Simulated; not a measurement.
# Current against voltage: 1,4-phenylene with isocyanide ends, between Ag atomic chains

Is the junction ohmic, and where does the voltage drop?

Main program and level: unnamed code; DFT PBE, plane waves, PAW; relaxation of a junction, electrodes held but for their tips, in the first sound run; inputs show where later runs differ.

### 1. The structure

The cell holds 46 atoms: 32 Ag, 8 C, 2 N and 4 H. Cell: a = 9.820 Å, b = 6.000 Å, c = 105.919 Å, α = 90.0°, β = 90.0°, γ = 90.0°. Electrodes: Ag atomic chain; the apex atoms were set 12.119 Å apart; the free molecule is [C-]#[N+]c1ccc([N+]#[C-])cc1. Regions: lower lead, 16 atoms (16 Ag); bridge, 14 atoms (8 C, 2 N and 4 H); upper lead, 16 atoms (16 Ag). Vacuum lies along a, b and c.

### 2. Relaxing the junction

The bridge and the electrodes' tips relax, while 28 atoms stay at the lead's spacing, so that the ends still repeat as a lead. The cutoff is set under the files' recommended one to save time.

input.yaml reads:

```yaml
crystal:
  lattice:
    - [9.82, 0.0, 0.0]
    - [0.0, 6.0, 0.0]
    - [0.0, 0.0, 105.9189231589]
  atoms:
    - { symbol: Ag, position: [0.499995531, 0.500000096, 0.0] }
    - { symbol: Ag, position: [0.499995531, 0.500000096, 0.025113548] }
    - { symbol: Ag, position: [0.499995531, 0.500000096, 0.050227097] }
    - { symbol: Ag, position: [0.499995531, 0.500000096, 0.075340645] }
    - { symbol: Ag, position: [0.499995531, 0.500000096, 0.100454193] }
    - { symbol: Ag, position: [0.499995531, 0.500000096, 0.125567742] }
    - { symbol: Ag, position: [0.499995531, 0.500000096, 0.15068129] }
    - { symbol: Ag, position: [0.499995531, 0.500000096, 0.175794839] }
    - { symbol: Ag, position: [0.499995531, 0.500000096, 0.200908387] }
    - { symbol: Ag, position: [0.499995531, 0.500000096, 0.226021935] }
    - { symbol: Ag, position: [0.499995531, 0.500000096, 0.251135484] }
    - { symbol: Ag, position: [0.499995531, 0.500000096, 0.276249032] }
    - { symbol: Ag, position: [0.499995531, 0.500000096, 0.30136258] }
    - { symbol: Ag, position: [0.499995531, 0.500000096, 0.326476129] }
    - { symbol: Ag, position: [0.499995531, 0.500000096, 0.351589677] }
    - { symbol: Ag, position: [0.499995531, 0.500000096, 0.376703226] }
    - { symbol: C, position: [0.49999811, 0.500001591, 0.396733641] }
    - { symbol: "N", position: [0.499999534, 0.500002417, 0.407796656] }
    - { symbol: C, position: [0.499999774, 0.500002575, 0.420903598] }
    - { symbol: C, position: [0.38727566, 0.500003973, 0.427326147] }
    - { symbol: C, position: [0.387275935, 0.499995176, 0.440497327] }
    - { symbol: C, position: [0.500000311, 0.499996256, 0.446919833] }
    - { symbol: C, position: [0.612724388, 0.500000361, 0.440497283] }
    - { symbol: C, position: [0.612724064, 0.499998783, 0.427326102] }
    - { symbol: "N", position: [0.500000166, 0.49999665, 0.460026775] }
    - { symbol: C, position: [0.499998517, 0.499997876, 0.471089789] }
    - { symbol: H, position: [0.300553869, 0.500011112, 0.422143935] }
    - { symbol: H, position: [0.300554322, 0.499988888, 0.445679572] }
    - { symbol: H, position: [0.699446131, 0.500004918, 0.445679494] }
    - { symbol: H, position: [0.699445453, 0.499995085, 0.422143831] }
    - { symbol: Ag, position: [0.499995531, 0.500000096, 0.491120204] }
    - { symbol: Ag, position: [0.499995531, 0.500000096, 0.516233752] }
    - { symbol: Ag, position: [0.499995531, 0.500000096, 0.541347301] }
    - { symbol: Ag, position: [0.499995531, 0.500000096, 0.566460849] }
    - { symbol: Ag, position: [0.499995531, 0.500000096, 0.591574398] }
    - { symbol: Ag, position: [0.499995531, 0.500000096, 0.616687946] }
    - { symbol: Ag, position: [0.499995531, 0.500000096, 0.641801494] }
    - { symbol: Ag, position: [0.499995531, 0.500000096, 0.666915043] }
    - { symbol: Ag, position: [0.499995531, 0.500000096, 0.692028591] }
    - { symbol: Ag, position: [0.499995531, 0.500000096, 0.717142139] }
    - { symbol: Ag, position: [0.499995531, 0.500000096, 0.742255688] }
    - { symbol: Ag, position: [0.499995531, 0.500000096, 0.767369236] }
    - { symbol: Ag, position: [0.499995531, 0.500000096, 0.792482785] }
    - { symbol: Ag, position: [0.499995531, 0.500000096, 0.817596333] }
    - { symbol: Ag, position: [0.499995531, 0.500000096, 0.842709881] }
    - { symbol: Ag, position: [0.499995531, 0.500000096, 0.86782343] }
kpoints:
  mp_grid: { grid: [1, 1, 1] }
scf:
  occupations: { method: fermi_dirac, width: 0.1 }
hamiltonian:
  xc: pbe
relax:
  constraints:
    - { sites: [0, 1, 2, 3, 4, 5, 6, 7, 8, 9, 10, 11, 12, 13, 32, 33, 34, 35, 36, 37, 38, 39, 40, 41, 42, 43, 44, 45] }
  f_tol: 0.07
  max_steps: 30
basis:
  ecutwfc: "340 eV"
```

On the command line:

```console
dft run input.yaml --threads 4 --pin off --max-ram 16384MiB --backend cpu --events-out ev --progress --plain --runs-dir out
```

Numbers of over 12 decimals in the logs are rounded to 6 here.

The program printed:

```text
Warning: the structure is left as typed, atoms and lattice, because the structure lies near a more symmetric one, of 8 operations (crystal.symmetry.tolerance = 1.0e-5, fractional), and moving it onto that would take the farthest atom 1.16 tolerances from where it was typed and change squared lengths in the lattice by 0.00 tolerances, while neither is ever moved by the tolerance or more. A smaller group is found at the tolerance itself, but the structure as moved onto that would lie within a tolerance of the larger one: written back into a deck it would be moved again, so that move is not made either. [rest of the remark cut]
Warning: basis.ecutwfc = 340 eV is below the records' recommended 420 eV, and the density's cutoff is lower with it unless basis.ecutrho_ratio is high enough to keep the records' density cutoff: compare with a run at a higher cutoff
Engine: dft, aarch64-unknown-linux-gnu
Pseudopotentials: kind: paw
Pseudopotential: Ag, paw, valence charge 19, recommended cutoff 420 eV (normal), Ag.paw
Pseudopotential: C, paw, valence charge 4, recommended cutoff 420 eV (normal), C.paw
Pseudopotential: N, paw, valence charge 5, recommended cutoff 420 eV (normal), N.paw
Pseudopotential: H, paw, valence charge 1, recommended cutoff 420 eV (normal), H.paw
Functional definition: PBE
  parameter kappa = 0.804
  parameter beta = 0.066725
  exchange = pbe_x(kappa = kappa, mu = beta*pi^2/3)
  correlation = pbe_c(beta = beta)
Crystal: 46 atoms, lattice volume = 6240.743 Å³
Basis set: ecut = 340 eV, 88585 PW (Γ), exchange–correlation on 120×80×1280 points (8 copies of the dense FFT grid, shifted against one another)
Bands: 393, of which v1, the nominal top of the filled ones, is band 327 counted from 1 (326 counted from 0)
Symmetry: 1 space group operations
Space group: P1 (ITA 1), of the structure as read, at distance tolerance 1.1e-5 Å
k-points: 1
Non-local potential: Ag, projectors of the file, l = 0: 3, l = 1: 2, l = 2: 2, l = 3: 1
Non-local potential: C, projectors of the file, l = 0: 2, l = 1: 2, l = 2: 1
Non-local potential: N, projectors of the file, l = 0: 2, l = 1: 2, l = 2: 1
Non-local potential: H, projectors of the file, l = 0: 2, l = 1: 1
PAW form: soft (Blöchl's): semilocal exchange-correlation on the pseudo side does not see the compensation charge
PAW one-centre angular grid: Ag, 590 points (default); XC on 64 Gauss nodes
PAW one-centre angular grid: C, 110 points (default); XC on 64 Gauss nodes
PAW one-centre angular grid: N, 110 points (default); XC on 64 Gauss nodes
PAW one-centre angular grid: H, 110 points (default); XC on 64 Gauss nodes
Initial density: superposition of atomic densities (neutral atoms: chi_scale 0, normalization atom), corrected by the library's trained network
Initial wavefunctions: pseudopotential atomic-orbital guess
Functional: x = pbe(κ = 0.804, μ = 0.219515), c = pbe(β = 0.066725)
SCF iter   1: F=—  HF=-245690.187777 eV  |F-HF|=—  |Δ(HF+E_count)|=         —  Δρ=2.32e-3  dr2=7.98e0  ethr=1.77e-3  ⟨swp⟩=10.0  Hψ=1954  notcnv=0  defer=1
preconditioner: auto → LDOS  [insulator: Δε(μ)=0.324 eV  Ē_g=6.810 eV  σ=0.100 eV  W_gap=0.67  n_scr=684 (ndim 8)  ℏωp=9.3 eV  f_vac=0.751  D(μ)=11.78/eV (n_scr^D=18)  ε∞_Penn≈2.9  β→1.0]
SCF iter   2: F=—  HF=-245705.416169 eV  |F-HF|=—  |Δ(HF+E_count)|=    1.52e1  Δρ=2.03e-2  dr2=1.80e3  ethr=1.22e-3  ⟨swp⟩=9.0  Hψ=958  notcnv=0  defer=43  recentre
SCF iter   3: F=—  HF=-245690.013795 eV  |F-HF|=—  |Δ(HF+E_count)|=    1.54e1  Δρ=1.85e-3  dr2=6.82e0  ethr=1.22e-3  ⟨swp⟩=5.0  Hψ=704  notcnv=0  defer=34
SCF iter   4: F=—  HF=-245689.670010 eV  |F-HF|=—  |Δ(HF+E_count)|=   3.44e-1  Δρ=1.67e-3  dr2=5.41e0  ethr=1.04e-3  ⟨swp⟩=2.0  Hψ=453  notcnv=0  defer=38
SCF iter   5: F=—  HF=-245689.192253 eV  |F-HF|=—  |Δ(HF+E_count)|=   4.78e-1  Δρ=1.11e-3  dr2=3.10e0  ethr=8.27e-4  ⟨swp⟩=4.0  Hψ=661  notcnv=0  defer=43
SCF iter   6: F=—  HF=-245689.002861 eV  |F-HF|=—  |Δ(HF+E_count)|=   1.89e-1  Δρ=8.61e-4  dr2=1.83e0  ethr=4.73e-4  ⟨swp⟩=5.0  Hψ=686  notcnv=0  defer=35
SCF iter   7: F=—  HF=-245688.949264 eV  |F-HF|=—  |Δ(HF+E_count)|=   5.36e-2  Δρ=6.03e-4  dr2=1.28e0  ethr=2.79e-4  ⟨swp⟩=2.0  Hψ=358  notcnv=0  defer=35
SCF iter   8: F=—  HF=-245688.910617 eV  |F-HF|=—  |Δ(HF+E_count)|=   3.86e-2  Δρ=3.86e-4  dr2=3.49e-1  ethr=1.96e-4  ⟨swp⟩=2.0  Hψ=453  notcnv=0  defer=37
SCF iter   9: F=—  HF=-245688.912326 eV  |F-HF|=—  |Δ(HF+E_count)|=   1.71e-3  Δρ=8.26e-4  dr2=9.22e-1  ethr=5.34e-5  ⟨swp⟩=2.0  Hψ=555  notcnv=0  defer=37  recentre
SCF iter  10: F=—  HF=-245688.902062 eV  |F-HF|=—  |Δ(HF+E_count)|=   1.03e-2  Δρ=1.54e-4  dr2=8.37e-2  ethr=5.34e-5  ⟨swp⟩=4.0  Hψ=475  notcnv=0  defer=33
SCF iter  11: F=—  HF=-245688.906096 eV  |F-HF|=—  |Δ(HF+E_count)|=   4.03e-3  Δρ=4.53e-4  dr2=3.54e-1  ethr=1.28e-5  ⟨swp⟩=2.0  Hψ=399  notcnv=0  defer=33
SCF iter  12: F=—  HF=-245688.903518 eV  |F-HF|=—  |Δ(HF+E_count)|=   2.58e-3  Δρ=2.93e-4  dr2=1.64e-1  ethr=1.28e-5  ⟨swp⟩=1.0  Hψ=452  notcnv=0  defer=33
SCF iter  13: F=—  HF=-245688.901524 eV  |F-HF|=—  |Δ(HF+E_count)|=   1.99e-3  Δρ=1.21e-4  dr2=2.60e-2  ethr=1.28e-5  ⟨swp⟩=1.0  Hψ=359  notcnv=0  defer=33
SCF iter  14: F=—  HF=-245688.901116 eV  |F-HF|=—  |Δ(HF+E_count)|=   4.09e-4  Δρ=2.72e-5  dr2=5.38e-4  ethr=3.97e-6  ⟨swp⟩=2.0  Hψ=364  notcnv=0  defer=33
SCF iter  15: F=-245688.901028 eV  HF=-245688.901102 eV  |F-HF|=7.40e-5  |Δ(HF+E_count)|=   1.39e-5  Δρ=1.06e-5  dr2=8.20e-5  ethr=1.53e-8  ⟨swp⟩=3.0  Hψ=1152  notcnv=0
SCF 1 converged in 15 iterations: F = -245688.901028 eV  dr2 = 8.20e-5
  greatest PAW one-centre occupation: 1.000 electrons in one spin orbital (limit 2), on the Ag atom at site 30 (counted from 0), in its partial waves of l = 0
relax step   1: F+E_penalty+E_count = -245688.90102772 eV  Δ(F+E_penalty+E_count) = +0.000e0 eV  max|allowed force component| = 4.783e0 eV/Å  Δτ_max = 0.0000 Å  (15 SCF iters, dr2 threshold 1.00e-4 eV, accepted)
Initial density: handed on by an earlier stage of this run
Initial wavefunctions: those handed on with the density
iter 1 solved again at ethr=2.87e-4 eV; its pass at ethr=3.10e-3 eV (dr2=1.88e0 eV) is discarded
SCF iter   1: F=—  HF=-245690.941902 eV  |F-HF|=—  |Δ(HF+E_count)|=         —  Δρ=4.31e-3  dr2=1.88e0  ethr=2.87e-4  ⟨swp⟩=1.0  Hψ=1564  notcnv=0  defer=28
preconditioner: auto → LDOS  [metal: Δε(μ)=0.212 eV  Ē_g=6.557 eV  σ=0.100 eV  W_gap=0.48  n_scr=684 (ndim 8)  ℏωp=9.3 eV  f_vac=0.747  D(μ)=16.97/eV (n_scr^D=40)  β→1.0]
SCF iter   2: F=—  HF=-245690.785509 eV  |F-HF|=—  |Δ(HF+E_count)|=   1.56e-1  Δρ=2.10e-3  dr2=6.42e-1  ethr=2.87e-4  ⟨swp⟩=4.0  Hψ=827  notcnv=0  defer=28
[...]
SCF iter   7: F=—  HF=-245690.984432 eV  |F-HF|=—  |Δ(HF+E_count)|=   5.91e-4  Δρ=1.32e-5  dr2=2.18e-5  ethr=7.41e-9  ⟨swp⟩=2.0  Hψ=601  notcnv=0  defer=34
SCF iter   8: F=—  HF=-245690.984443 eV  |F-HF|=—  |Δ(HF+E_count)|=   1.11e-5  Δρ=5.89e-6  dr2=3.85e-6  ethr=3.33e-9  ⟨swp⟩=2.0  Hψ=659  notcnv=0  defer=34
SCF iter   9: F=—  HF=-245690.984445 eV  |F-HF|=—  |Δ(HF+E_count)|=   1.30e-6  Δρ=1.92e-6  dr2=7.22e-7  ethr=5.88e-10  ⟨swp⟩=2.0  Hψ=688  notcnv=0  defer=34
SCF iter  10: F=—  HF=-245690.984445 eV  |F-HF|=—  |Δ(HF+E_count)|=   2.48e-7  Δρ=1.10e-6  dr2=2.30e-7  ethr=1.10e-10  ⟨swp⟩=2.0  Hψ=684  notcnv=0  defer=34
SCF iter  11: F=-245690.984445 eV  HF=-245690.984445 eV  |F-HF|=6.34e-9  |Δ(HF+E_count)|=   9.98e-8  Δρ=5.94e-7  dr2=4.00e-8  ethr=1.53e-11  ⟨swp⟩=4.0  Hψ=1110  notcnv=0
SCF 14 converged in 11 iterations: F = -245690.984445 eV  dr2 = 4.00e-8
relax step  14: F+E_penalty+E_count = -245690.98444508 eV  Δ(F+E_penalty+E_count) = -4.066e-3 eV  max|allowed force component| = 2.937e-2 eV/Å  Δτ_max = 0.0931 Å  (11 SCF iters, accepted)
SCF converged after 11 iterations
Free energy (F): -245690.984445 eV
Harris-Foulkes:  -245690.984445 eV  (|F-HF|=6.34e-9)
Internal energy: -245690.463969 eV  (E = F + TS)
E sigma→0 (E₀):  -245690.724207 eV
Entropy (-TS):   -0.520476 eV (-11.315 meV/atom)
Fermi energy:    -2.753185 eV
--- Per-component energies (eV) ---
  E_band       = -19358.282625
  E_kinetic    = 17932.117403
  E_local      = -320814.471208  (includes V_loc(G=0)·N_el)
  E_nonlocal   = 2929.477772
  E_hartree    = 151036.950061
  E_xc         = -6377.107579
  E_vxc        = -8076.110445  (∫ρ·V_xc dr)
  E_paw        = -125993.295959  (= ΣΔE_a)
  E_vpaw       = -13403.212991  (= ΣTr[D̂ρ^β])
  E_aug_tail   = 0.021116  (compensation charges beyond the density's cutoff)
  E_ewald      = 35595.844426
  E_smearing   = -0.520476  (= −TS)
  E_closure    = 0.000000  (closes the sum)
  Σ components = -245690.984445   (vs F -245690.984445, Δ=0.00e0)
--- Forces (eV/Å), atoms counted from 1 ---
  atom   1  Ag    -0.00000054     0.00000039     0.23757619
  atom   2  Ag    -0.00000022    -0.00000034    -0.32252944
  atom   3  Ag     0.00000029    -0.00000016     0.14405889
  atom   4  Ag    -0.00000073     0.00000015    -0.08950546
  atom   5  Ag     0.00000085     0.00000014     0.05794431
  atom   6  Ag     0.00000047    -0.00000080    -0.04063187
  atom   7  Ag     0.00000067    -0.00000033     0.03130399
  atom   8  Ag    -0.00000143     0.00000016    -0.02799082
  atom   9  Ag    -0.00002153    -0.00000233     0.02974492
  atom  10  Ag    -0.00000078     0.00000886    -0.03669690
  atom  11  Ag     0.00050306     0.00009876     0.05068885
  atom  12  Ag     0.00067413    -0.00005631    -0.07379270
  atom  13  Ag    -0.01919252    -0.00409103     0.13300351
  atom  14  Ag     0.01897463     0.01015839     0.22575030
  atom  15  Ag     0.00459476    -0.00829870    -0.00238883
  atom  16  Ag     0.00241475    -0.00075650     0.00433100
  atom  17  C     -0.00728159     0.01205019     0.00109598
  atom  18  N      0.00122956    -0.01091872    -0.00308609
  atom  19  C     -0.00314009     0.00770281    -0.00096120
  atom  20  C     -0.01550272    -0.00015084     0.01280847
  atom  21  C     -0.01376715     0.00268893    -0.00748684
  atom  22  C     -0.01121545    -0.01690778     0.00243570
  atom  23  C      0.01351153     0.00441752    -0.00314040
  atom  24  C      0.01867306    -0.00032494     0.01015369
  atom  25  N      0.00540631     0.02299562     0.02936702
  atom  26  C     -0.01377214    -0.01389917    -0.01460097
  atom  27  H      0.00234403     0.00096859    -0.00332482
  atom  28  H      0.00327827     0.00077073     0.00793544
  atom  29  H     -0.00398206     0.00055063    -0.00058552
  atom  30  H      0.00093258     0.00085520     0.00086398
  atom  31  Ag     0.01873311    -0.00471517     0.00069136
  atom  32  Ag     0.00444500     0.00087920     0.00210107
  atom  33  Ag    -0.00445376    -0.02971227    -0.25902296
  atom  34  Ag    -0.00389716     0.02736963    -0.13602786
  atom  35  Ag     0.00045395    -0.00110642     0.07414083
  atom  36  Ag     0.00008807    -0.00059291    -0.05114711
  atom  37  Ag    -0.00001361     0.00000886     0.03699618
  atom  38  Ag    -0.00000370     0.00002127    -0.02999524
  atom  39  Ag     0.00000004     0.00000114     0.02818067
  atom  40  Ag     0.00000041    -0.00000192    -0.03145151
  atom  41  Ag     0.00000051    -0.00000232     0.04074698
  atom  42  Ag     0.00000012    -0.00000209    -0.05802434
  atom  43  Ag     0.00000069    -0.00000060     0.08955983
  atom  44  Ag     0.00000030     0.00000032    -0.14409929
  atom  45  Ag     0.00000012     0.00000030     0.32255335
  atom  46  Ag    -0.00000023    -0.00000022    -0.23758860
  max |Σ_I F_I| component: 4.63e-5 eV/Å
--- Relaxed structure (14 steps of the walk, 13 accepted, 0 SCFs on fresh bases) ---
  F+E_penalty+E_count = -245690.98444508 eV   max|allowed force component| = 2.937e-2 eV/Å
  atoms:
    - { symbol: Ag, position: [0.499996, 0.500000096, 0.0] }
    - { symbol: Ag, position: [0.499996, 0.500000096, 0.025114] }
    - { symbol: Ag, position: [0.499996, 0.500000096, 0.050227] }
    - { symbol: Ag, position: [0.499996, 0.500000096, 0.075341] }
    - { symbol: Ag, position: [0.499996, 0.500000096, 0.100454] }
    - { symbol: Ag, position: [0.499996, 0.500000096, 0.125568] }
    - { symbol: Ag, position: [0.499996, 0.500000096, 0.150681] }
    - { symbol: Ag, position: [0.499996, 0.500000096, 0.175795] }
    - { symbol: Ag, position: [0.499996, 0.500000096, 0.200908] }
    - { symbol: Ag, position: [0.499996, 0.500000096, 0.226022] }
    - { symbol: Ag, position: [0.499996, 0.500000096, 0.251135] }
    - { symbol: Ag, position: [0.499996, 0.500000096, 0.276249] }
    - { symbol: Ag, position: [0.499996, 0.500000096, 0.301363] }
    - { symbol: Ag, position: [0.499996, 0.500000096, 0.326476] }
    - { symbol: Ag, position: [0.445179, 0.482199, 0.352511] }
    - { symbol: Ag, position: [0.487048, 0.501928, 0.377384] }
    - { symbol: C, position: [0.501141, 0.506854, 0.397303] }
    - { symbol: N, position: [0.500740, 0.504555, 0.408457] }
    - { symbol: C, position: [0.500255, 0.502271, 0.421453] }
    - { symbol: C, position: [0.375713, 0.501001, 0.428139] }
    - { symbol: C, position: [0.375181, 0.498904, 0.441219] }
    - { symbol: C, position: [0.499185, 0.498103, 0.448005] }
    - { symbol: C, position: [0.623745, 0.499560, 0.441311] }
    - { symbol: C, position: [0.624231, 0.501640, 0.428230] }
    - { symbol: N, position: [0.498446, 0.492748, 0.460992] }
    - { symbol: C, position: [0.497486, 0.482277, 0.472142] }
    - { symbol: H, position: [0.280048, 0.501520, 0.422912] }
    - { symbol: H, position: [0.279047, 0.497528, 0.446370] }
    - { symbol: H, position: [0.719409, 0.498722, 0.446540] }
    - { symbol: H, position: [0.720266, 0.502659, 0.423061] }
    - { symbol: Ag, position: [0.492150, 0.521929, 0.492000] }
    - { symbol: Ag, position: [0.485462, 0.645599, 0.516225] }
    - { symbol: Ag, position: [0.499996, 0.500000096, 0.541347] }
    - { symbol: Ag, position: [0.499996, 0.500000096, 0.566461] }
    - { symbol: Ag, position: [0.499996, 0.500000096, 0.591574] }
    - { symbol: Ag, position: [0.499996, 0.500000096, 0.616688] }
    - { symbol: Ag, position: [0.499996, 0.500000096, 0.641801] }
    - { symbol: Ag, position: [0.499996, 0.500000096, 0.666915] }
    - { symbol: Ag, position: [0.499996, 0.500000096, 0.692029] }
    - { symbol: Ag, position: [0.499996, 0.500000096, 0.717142] }
    - { symbol: Ag, position: [0.499996, 0.500000096, 0.742256] }
    - { symbol: Ag, position: [0.499996, 0.500000096, 0.767369] }
    - { symbol: Ag, position: [0.499996, 0.500000096, 0.792483] }
    - { symbol: Ag, position: [0.499996, 0.500000096, 0.817596] }
    - { symbol: Ag, position: [0.499996, 0.500000096, 0.842710] }
    - { symbol: Ag, position: [0.499996, 0.500000096, 0.867823] }
```

It took 11 min on 4 threads of Arm Neoverse V1, shared host; peak memory 4.8 GiB.

Step by step:

```
step  energy less that of the first step (eV)  largest force component (eV/Å)
   1                                   0.0000                          4.7832
   2                                  -1.7990                          1.4466
   3                                  -2.0106                          0.3912
   4                                  -2.0156                          0.1174
   5                                  -2.0158                          0.0316
   6                                  -2.0159                          0.0313
   7                                  -2.0161                          0.0352
   8                                  -2.0187                          0.3014
   9                                  -2.0311                          0.4299
  10                                  -2.0503                          0.3083
  11                                  -2.0695                          0.0881
  12                                  -2.0794                          0.0709
  13                                  -2.0743                          0.1769
  14                                  -2.0834                          0.0294
```

Relaxation step 13 was tried and not accepted.

The atoms that moved most (Å):

```
atom      dx      dy      dz  length
Ag32  -0.143   0.874  -0.001   0.885
Ag15  -0.538  -0.107   0.098   0.557
 H30   0.204   0.016   0.097   0.227
 H28  -0.211  -0.015   0.073   0.224
 H27  -0.201   0.009   0.081   0.217
 H29   0.196  -0.008   0.091   0.216
Ag31  -0.077   0.132   0.093   0.179
 C26  -0.025  -0.106   0.111   0.156
```

Numbers from this step:

```yaml
energy_at_zero_smearing: -245690.7242 eV
```

The largest force component on a free atom ends at 0.029 eV/Å, under the limit of 0.07. The apex atoms end 12.14 Å apart, and their nearest bridge atoms lie at 2.11 Å (Ag–C) and 2.12 Å (Ag–C).

[end of part 1 of 3]

[Logs are printed without paths, hosts, clocks, repeated set-up lines and the standing remarks that a program may print on its own settings, such as how far it seeks lower states.]

[Hosts, paths, dates, database ids (printed as entryN), source tags and the programs' standing remarks are cut or masked in the printed files.]
